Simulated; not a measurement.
DFT, PBEsol, plane waves, the program's default PAW files: Ca(As2Rh3)2, atoms displaced (from the phase in space group 187, mp-16044) (CaAs4Rh6), 11 atoms. Basis and mesh were picked for this test and aren't claimed converged.

```yaml
cell: 7.24, 7.24, 3.78 Å; 90, 90, 120°
distance_to_the_nearest_atom: 2.34 to 2.99 Å
task: single point
k mesh: 4×4×6
hamiltonian.xc: pbesol
kind_of_files: paw
scf.occupations.method: fermi_dirac
scf.occupations.width: 0.05 eV
output.forces: true
binding of workers (--pin): off
k-point pools (--kpoint-pools): 1
memory maximum (--max-ram): 8GiB
accuracy: medium (default)
basis.precision: auto (default)
basis.xc_grid: 2 (default)
scf.eigensolver.kind: auto (default)
scf.convergence.dr2_threshold: 1.7121e-07 (default)
scf.lower_state_search: light (default)
k-points after symmetry: 52
bands_at_the_start: 97
electrons: 172
plane waves at Γ: 3361
cutoff (eV): 420
FFT grid: 50×50×27
symmetry_operations: 1
```

Settings of this run: scf.mixing.algorithm = anderson, scf.mixing.preconditioner = auto, scf.mixing.ndim = 1, scf.algorithm = auto; 4 threads.

```
iteration  dr2 (eV)     Hψ
---------  --------  -----
1           1.23e-1  18382
2           6.78e-3   7968
3           2.82e-3   6174
4           1.05e-3   4945
5           5.83e-4   4956
6           2.45e-4   4944
7           1.48e-4   4943
8           6.99e-5   4943
9           4.36e-5   4943
10          2.25e-5   4943
11          1.42e-5   4943
12          7.78e-6   4943
13          4.89e-6   4943
14          2.79e-6   4943
15          1.75e-6   4943
16          1.02e-6   4943
17          6.38e-7   4943
18          3.79e-7   4943
19          2.36e-7   4943
20          1.41e-7  11473
```

It converged after 20 SCF iterations.

Question: The cycle is slow. Which setting should be changed?

Answer: Several could match; the one computed here: scf.mixing.ndim = not set (10 SCF iterations) or scf.mixing.ndim = 16 (10 SCF iterations) or scf.mixing.ndim = 4 (11 SCF iterations), all else kept. In that run the program took: scf.eigensolver.kind band_cg, --slots 4. The first change moves the result by: energy under 0.001 meV/atom, forces (largest component) 0.12 meV/Å. Counts are of single runs.

Keys are those of the program.
